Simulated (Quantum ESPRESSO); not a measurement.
## Input and output of a self-consistent single point for CaF2 (Fm-3m, 3 atoms in the cell) (Quantum ESPRESSO)

Level of theory: PBE, GBRV 1.5 ultrasoft (PBE) pseudopotentials (plane waves; Quantum ESPRESSO).

Input:

```fortran
&CONTROL
    calculation = 'scf'
    prefix = 'run'
    outdir = './tmp/'
    pseudo_dir = './'
    tprnfor = .true.
    tstress = .true.
/
&SYSTEM
    ibrav = 2
    celldm(1) = 10.369494164
    nat = 3
    ntyp = 2
    ecutwfc = 40
    ecutrho = 200
    occupations = 'smearing'
    smearing = 'fd'
    degauss = 0.00147
/
&ELECTRONS
    conv_thr = 1.0d-9
    mixing_beta = 0.7
/
ATOMIC_SPECIES
Ca    40.0780  ca_pbe_v1.uspp.F.UPF
F     18.9984  f_pbe_v1.4.uspp.F.UPF
ATOMIC_POSITIONS {crystal}
Ca    0.000000000    0.000000000    0.000000000
F     0.250000000    0.250000000    0.250000000
F     0.750000000    0.750000000    0.750000000
K_POINTS {automatic}
8 8 8  0 0 0
```

Output (repeated stretches shortened):

```
     G-vector sticks info
     --------------------
     sticks:   dense  smooth     PW     G-vecs:    dense   smooth      PW
     Sum         745     595    187                13371     9505    1687

     bravais-lattice index     =            2
     lattice parameter (alat)  =      10.3695  a.u.
     unit-cell volume          =     278.7486 (a.u.)^3
     number of atoms/cell      =            3
     number of atomic types    =            2
     number of electrons       =        24.00
     number of Kohn-Sham states=           16
     kinetic-energy cutoff     =      40.0000  Ry
     charge density cutoff     =     200.0000  Ry
     scf convergence threshold =      1.0E-09
     mixing beta               =       0.7000
     number of iterations used =            8  plain     mixing
     Exchange-correlation=  SLA  PW   PBX  PBC
                           (   1   4   3   4   0   0   0)

     crystal axes: (cart. coord. in units of alat)
               a(1) = (  -0.500000   0.000000   0.500000 )
               a(2) = (   0.000000   0.500000   0.500000 )
               a(3) = (  -0.500000   0.500000   0.000000 )

     reciprocal axes: (cart. coord. in units 2 pi/alat)
               b(1) = ( -1.000000 -1.000000  1.000000 )
               b(2) = (  1.000000  1.000000  1.000000 )
               b(3) = ( -1.000000  1.000000 -1.000000 )

     ./ca_pbe_v1.uspp.F.UPF
     Pseudo is Ultrasoft + core correction, Zval = 10.0
     Using radial grid of  845 points,  6 beta functions with:
     Q(r) pseudized with  8 coefficients,  rinner =    1.500   1.500   1.500
                                                       1.500   1.500

     ./f_pbe_v1.4.uspp.F.UPF
     Pseudo is Ultrasoft, Zval =  7.0
     Using radial grid of  799 points,  4 beta functions with:
     Q(r) pseudized with  8 coefficients,  rinner =    0.950   0.950   0.950

     atomic species   valence    mass     pseudopotential
     Ca               10.00    40.07800     Ca( 1.00)
     F                 7.00    18.99840     F ( 1.00)

     48 Sym. Ops., with inversion, found

   Cartesian axes

     site n.     atom                  positions (alat units)
         1        Ca     tau(   1) = (   0.0000000   0.0000000   0.0000000  )
         2        F      tau(   2) = (  -0.2500000   0.2500000   0.2500000  )
         3        F      tau(   3) = (  -0.7500000   0.7500000   0.7500000  )

     number of k points=    29  Fermi-Dirac smearing, width (Ry)=  0.0015
                       cart. coord. in units 2pi/alat
        k(    1) = (   0.0000000   0.0000000   0.0000000), wk =   0.0039062
        k(    2) = (  -0.1250000   0.1250000  -0.1250000), wk =   0.0312500
        k(    3) = (  -0.2500000   0.2500000  -0.2500000), wk =   0.0312500
   [... 26 lines left out ...]

     Dense  grid:    13371 G-vectors     FFT dimensions: (  36,  36,  36)

     Smooth grid:     9505 G-vectors     FFT dimensions: (  30,  30,  30)

     Initial potential from superposition of free atoms

     starting charge      23.9945, renormalised to      24.0000

     Self-consistent Calculation

     iteration #  1     ecut=    40.00 Ry     beta= 0.70
     Davidson diagonalization with overlap
     ethr =  1.00E-02,  avg # of iterations =  2.1

     total energy              =    -172.55680077 Ry
     estimated scf accuracy    <       0.34465909 Ry

     iteration #  2     ecut=    40.00 Ry     beta= 0.70
     Davidson diagonalization with overlap
     ethr =  1.44E-03,  avg # of iterations =  3.0

     total energy              =    -172.63228963 Ry
     estimated scf accuracy    <       0.37332090 Ry

     iteration #  3     ecut=    40.00 Ry     beta= 0.70
     Davidson diagonalization with overlap
     ethr =  1.44E-03,  avg # of iterations =  2.0

     total energy              =    -172.70819951 Ry
     estimated scf accuracy    <       0.00198737 Ry

   [... 8 blocks of this kind left out ...]

     iteration # 12     ecut=    40.00 Ry     beta= 0.70
     Davidson diagonalization with overlap
     ethr =  4.56E-11,  avg # of iterations =  2.2

     total energy              =    -172.70921134 Ry
     estimated scf accuracy    <          9.3E-09 Ry

     iteration # 13     ecut=    40.00 Ry     beta= 0.70
     Davidson diagonalization with overlap
     ethr =  3.86E-11,  avg # of iterations =  2.0

     End of self-consistent calculation

          k = 0.0000 0.0000 0.0000 (  1243 PWs)   bands (ev):

   -32.8768 -16.6585 -15.9103 -13.8101 -13.8101 -13.8101   1.1752   1.1752
     1.1752   2.9831   2.9831   2.9831  10.4445  12.3494  12.3494  14.3502

          k =-0.1250 0.1250-0.1250 (  1209 PWs)   bands (ev):

   -32.8723 -16.6974 -15.9483 -13.8158 -13.8158 -13.7429   1.2437   1.2437
     1.2979   2.8062   2.9134   2.9134  10.8414  12.3806  12.3806  14.2044

   [... 27 blocks of this kind left out ...]

     the Fermi energy is     8.5968 ev

!    total energy              =    -172.70921134 Ry
     estimated scf accuracy    <          8.6E-10 Ry
     smearing contrib. (-TS)   =       0.00000000 Ry
     internal energy E=F+TS    =    -172.70921134 Ry

     The total energy is F=E-TS. E is the sum of the following terms:
     one-electron contribution =     -69.14278169 Ry
     hartree contribution      =      46.78387192 Ry
     xc contribution           =     -30.85184141 Ry
     ewald contribution        =    -119.49846015 Ry

     convergence has been achieved in  13 iterations

     Forces acting on atoms (cartesian axes, Ry/au):

     atom    1 type  1   force =     0.00000000    0.00000000   -0.00000000
   [... zero for the other atoms too ...]

     Total force =     0.000000     Total SCF correction =     0.000000

          total   stress  (Ry/bohr**3)                   (kbar)     P=        5.85
   0.00003975   0.00000000   0.00000000            5.85        0.00        0.00
   0.00000000   0.00003975  -0.00000000            0.00        5.85       -0.00
   0.00000000  -0.00000000   0.00003975            0.00       -0.00        5.85

   JOB DONE.
```

The run converged in 13 iterations.

The starting cell has typed, rounded lattice constants, without a prior relaxation at this level. Its lattice was rescaled by up to half a per cent.
